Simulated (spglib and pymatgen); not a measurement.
Space group Pbam (No. 55); a = 7.210 Å, b = 8.450 Å, c = 5.673 Å, α = β = γ = 90.00°

```tsv
atom	site	symmetry	x	y	z
Ho	4g	..m	0.1371	0.1709	0.0000
Mn	4f	..2	0.0000	0.5000	0.2537
Mn	4h	..m	0.4123	0.3489	0.5000
O	4e	..2	0.0000	0.0000	0.2705
O	4g	..m	0.1640	0.4431	0.0000
O	4h	..m	0.1530	0.4326	0.5000
O	8i	1	0.3933	0.2064	0.2426
```

### Question
List the strongest reflections for Co Kα radiation (λ = 1.79026 Å).

### Answer
Simulated powder pattern, Co Kα, λ = 1.79026 Å (kinematic, ideal powder, no thermal factors, no anomalous dispersion; the 30 strongest lines at most, above 1 %, up to 2θ = 90°):

| 2θ (°) | d (Å) | I/Imax (%) | hkl |
|---|---|---|---|
| 18.16 | 5.673 | 42 | (001) |
| 28.43 | 3.645 | 12 | (120) |
| 28.76 | 3.605 | 7.0 | (200) |
| 30.64 | 3.388 | 13 | (021) |
| 31.32 | 3.316 | 14 | (210) |
| 33.94 | 3.067 | 66 | (121) |
| 36.44 | 2.863 | 100 | (211) |
| 36.79 | 2.836 | 16 | (002) |
| 39.90 | 2.624 | 39 | (130) |
| 41.62 | 2.519 | 26 | (112) |
| 44.16 | 2.381 | 7.1 | (131) |
| 44.68 | 2.355 | 15 | (022) |
| 47.35 | 2.229 | 6.2 | (202) |
| 49.08 | 2.155 | 28 | (212) |
| 52.40 | 2.027 | 11 | (140) |
| 54.34 | 1.960 | 16 | (321) |
| 55.39 | 1.926 | 17 | (132) |
| 55.92 | 1.909 | 16 | (141) |
| 61.92 | 1.740 | 13 | (331) |
| 63.79 | 1.694 | 11 | (042) |
| 64.45 | 1.679 | 11 | (123) |
| 65.36 | 1.658 | 8.7 | (420) |
| 65.74 | 1.649 | 6.4 | (142) |
| 66.04 | 1.643 | 20 | (213) |
| 71.26 | 1.537 | 19 | (332) |
| 72.09 | 1.521 | 14 | (402) |
| 74.59 | 1.477 | 13 | (251) |
| 77.94 | 1.423 | 6.3 | (152) |
| 78.27 | 1.418 | 9.8 | (004) |
| 85.85 | 1.314 | 5.8 | (333) |

The structure is the DFT-relaxed one (GGA, GGA+U or r2SCAN) of Materials Project entry mp-510225. Analysis: spglib and pymatgen, 0.01 Å.
